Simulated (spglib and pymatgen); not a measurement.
Space group P6₃/mcm (No. 193); a = 8.6584 Å, b = 8.6584 Å, c = 6.6005 Å, α = 90.00°, β = 90.00°, γ = 120.00°

```csv
atom,site,symmetry,x,y,z
Sm,4d,3.2,0.3333,0.6667,0.0000
Sm,6g,m2m,0.2246,0.2246,0.2500
Si,6g,m2m,0.5924,0.5924,0.2500
C,2b,-3.m,0.0000,0.0000,0.0000
```

All Sm atoms are moved by 0.15 Å along [100], the rest is kept.

Task: What space group results, and how do the sites split?

Result: Orthorhombic, point group mm2 (order 4, from 24), Pearson symbol oS36. Geometry alone; nothing is said of energy. Sites in one of the equivalent settings:

Space group Amm2 (No. 38); a = 6.601 Å, b = 14.997 Å, c = 8.658 Å, α = 90.00°, β = 90.00°, γ = 90.00°

```
atom  site  symmetry       x       y       z
----  ----  --------  ------  ------  ------
Sm      8f         1  0.2500  0.3333  0.0173
Sm      4d       m..  0.0000  0.3877  0.4050
Sm      4e       m..  0.5000  0.1123  0.1296
Sm      2a       mm2  0.0000  0.0000  0.2419
Sm      2b       mm2  0.5000  0.5000  0.2928
Si      4d       m..  0.0000  0.2038  0.2038
Si      4e       m..  0.5000  0.2962  0.2962
Si      2a       mm2  0.0000  0.0000  0.5924
Si      2b       mm2  0.5000  0.5000  0.9076
C       4c       .m.  0.2500  0.0000  0.0000
```

Structure: Materials Project mp-1189584, relaxed with DFT. (spglib and pymatgen; tolerance 0.01 Å.)
